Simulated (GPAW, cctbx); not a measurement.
# CrCd: what bonding does to one electron reflection, worked out

CrCd, P4/mmm (no. 123), a = 3.3308 Å, b = 3.3308 Å, c = 3.3051 Å, α = 90.00°, β = 90.00°, γ = 90.00°.

```
atom  mult.    x    y    z
 Cd1      1    0    0    0
 Cr1      1  1/2  1/2  1/2
```

The start was made by putting kin elements into a known structure type; the compound need not exist, or be stable, in this form.

A DFT run (GPAW, PBE, 450 eV, 7×7×7 k-points, Fermi–Dirac width 0.1 eV, spin-polarised) gives the static X-ray structure factor of 110 as 55.604 e for the conventional cell; superposed free atoms give 55.878 e. **Problem.** Find the Fourier component V of the crystal potential and the two-beam extinction distance at 200 kV in both cases, then the holographic phase shift per nanometre.

## 1. Geometry

The cell volume is Ω = 36.67 Å³ and d(110) = 2.3552 Å, so g = 1/d = 0.4246 Å⁻¹.

## 2. The nuclei

Electrons feel nuclei as well as electrons, so the nuclear charges are summed with the same phases.

Phase sums Σ exp(2πi h·x), turned so that the total is real and positive: Cd +1.000, Cr +1.000. Then F_Z = 48 × (+1.000) + 24 × (+1.000) = 72.00 e. The electron term has the same sign for this reflection.

## 3. Mott–Bethe

Poisson's equation, term by term, gives V = (e/4πε₀)(F_Z − F)/(πΩg²), with e/4πε₀ = 14.3996 V Å.

The prefactor is 14.3996 × 2.3552²/(π × 36.67) = 0.69341 V per electron. Free atoms: (72.00 − 55.878) × 0.69341 = 11.179 V. Crystal: (72.00 − 55.604) × 0.69341 = 11.369 V. F changes by -0.49 % and V by +1.7 %: the same 0.27 e is measured against F_Z − F = 16.1 e in place of F = 55.9 e.

## 4. Extinction distance

In the two-beam case ξ = 1/(λU) with U = 2γm₀eV/h², that is ξ = 150.41 V Å²/(γλV).

At 200 kV, λ = 0.02508 Å and γ = 1.3914. Free atoms: ξ = 386 Å. Crystal: ξ = 379 Å. The thickness fringes go as sin²(πt/ξ), so the two patterns slip by a quarter of a period when t|1/ξ₁ − 1/ξ₀| = 1/4, at t ≈ 567 nm. Thermal motion, absorption and many-beam coupling, left out here, change a real pattern.

## 5. Phase shift

A slab run (normal [001], unrelaxed) gives a mean inner potential of 19.19 V; free atoms give 20.79 V. The phase shift is φ = C_E V₀ t, with C_E = (2π/λE)(E + m₀c²)/(E + 2m₀c²).

C_E = 7.288 × 10⁻³ rad/(V nm). The shift is 0.1398 rad/nm in the crystal and 0.1515 rad/nm for free atoms. A sample 50 nm thick gives φ = 6.99 rad; read with the free-atom value it would seem 46.1 nm thick.

## 6. Answer

V(110) is 11.37 V against 11.18 V, and ξ is 379 against 386 Å. The phase shift is 0.140 rad/nm, and free atoms would misjudge a thickness by -8 %. Limits: static atoms, two beams; a ferromagnetic start is the only order tried, and the real ground state may be antiferromagnetic or insulating.

Measured cost of this study's runs, whether or not they are used above (CrCd), on shared hosts:

| program | run | level | atoms | k-mesh | cutoff | hardware | wall time |
| --- | --- | --- | --- | --- | --- | --- | --- |
| GPAW | relaxation | PBE, spin-polarised | 2 | 7×7×5 | 570 eV | 4 MPI ranks of Intel Xeon Platinum 8488C (Sapphire Rapids) | 1.8 min |
| GPAW | SCF and density | PBE, spin-polarised | 2 | 7×7×7 | 450 eV | 4 MPI ranks of Intel Xeon Platinum 8488C (Sapphire Rapids) | 12 s |
| cctbx | structure factors | – | – | – | – | 1 thread of Intel Xeon Platinum 8488C (Sapphire Rapids) | 0.31 s |
| GPAW | slab of the crystal | PBE, spin-polarised | – | 5×5×1 | 450 eV | 4 MPI ranks of Intel Xeon Platinum 8488C (Sapphire Rapids) | 50 s |

Each time is that of one step. Some steps read the files of earlier runs, which need not all be listed here.

[Outputs are excerpts: Python notices, other lines and further rows are left out; steps that failed or that the build refused (PBEsol, TPSS) are not shown.]

[Logs are printed without paths, hosts, clocks, repeated set-up lines and the standing remarks that a program may print on its own settings, such as how far it seeks lower states.]
